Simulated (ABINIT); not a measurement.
ABINIT run on Sr (Fm-3m, 1 atom in the cell): self-consistent single point.

Computed with PBE, PAW (JTH v2.0 PBE PAW) (plane waves; ABINIT).

```
Sr
1.0
    0.00000     3.03088     3.03088
    3.03088     0.00000     3.03088
    3.03088     3.03088     0.00000
Sr
1
Direct
  0.00000   0.00000   0.00000
```

Reference input (self-consistent single point, DFT, PBE, plane waves, PAW (JTH v2.0 PBE PAW)): pseudos = [Sr.GGA_PBE-JTH.xml]; ecut = 544 eV; pawecutdg = 1088 eV; pawxcdev = 0; occopt = 3; tsmear = 0.00367493 Ha; ngkpt = 6 6 6; nshiftk = 1; shiftk = 0 0 0; potentials = JTH v2.0 PBE PAW; nband = 10; kptopt = 1. This run's input differs from it in these lines:

```diff
@@ -24,3 +24,3 @@
 nstep 100
-tolvrs 1.0e-11
+toldfe 3.7e-04
 prtwf 0
```

Output, abridged:

```
--- !BeginCycle
solver: {iscf: 17, nstep: 100, nline: 4, wfoptalg: 10, }
tolerances: {toldfe: 3.70E-04, }
...

     iter   Etot(hartree)      deltaE(h)  residm     nres2
 ETOT  1  -31.025667791170    -3.103E+01 5.476E-02 4.844E-01
 ETOT  2  -31.042499260149    -1.683E-02 1.175E-03 1.592E-01
 ETOT  3  -31.042317552159     1.817E-04 7.017E-04 6.954E-02
 ETOT  4  -31.042156225346     1.613E-04 6.025E-04 7.370E-04
 At SCF step    4, etot is converged :
  for the second time, diff in etot=  1.613E-04 < toldfe=  3.700E-04

 Cartesian components of stress tensor (hartree/bohr^3)
  sigma(1 1)= -5.31408642E-06  sigma(3 2)=  0.00000000E+00
  sigma(2 2)= -5.31408642E-06  sigma(3 1)=  0.00000000E+00
  sigma(3 3)= -5.31408642E-06  sigma(2 1)=  0.00000000E+00

 ----iterations are completed or convergence reached----

 reduced coordinates (array xred) for    1 atoms
       0.000000000000      0.000000000000      0.000000000000
 cartesian forces (eV/Angstrom) at end:
    1     -0.00000000000000    -0.00000000000000    -0.00000000000000
 frms,max,avg= 0.0000000E+00 0.0000000E+00   0.000E+00  0.000E+00  0.000E+00 e/A
 length scales=  8.099955012400  8.099955012400  8.099955012400 bohr
   [... lines left out ...]
 Fermi (or HOMO) energy (hartree) =   0.12058   Average Vxc (hartree)=  -0.27212
   [... lines left out ...]
'-kT*entropy'       : -2.10007857734297E-03
total_energy        : -3.10514390635658E+01
total_energy_eV     : -8.44952627764087E+02
...

-Cartesian components of stress tensor (GPa)         [Pressure=  1.5635E-01 GPa]
- sigma(1 1)= -1.56345794E-01  sigma(3 2)=  0.00000000E+00
- sigma(2 2)= -1.56345794E-01  sigma(3 1)=  0.00000000E+00
- sigma(3 3)= -1.56345794E-01  sigma(2 1)=  0.00000000E+00

 Calculation completed.
```

The run converged in 4 iterations. Against the reference run the free energy stays essentially unchanged (within 1 meV/atom) and the pressure goes from -0.14 to 0.16 GPa.

The starting cell has typed, rounded lattice constants, without a prior relaxation at this level. Its lattice was rescaled by up to half a per cent.
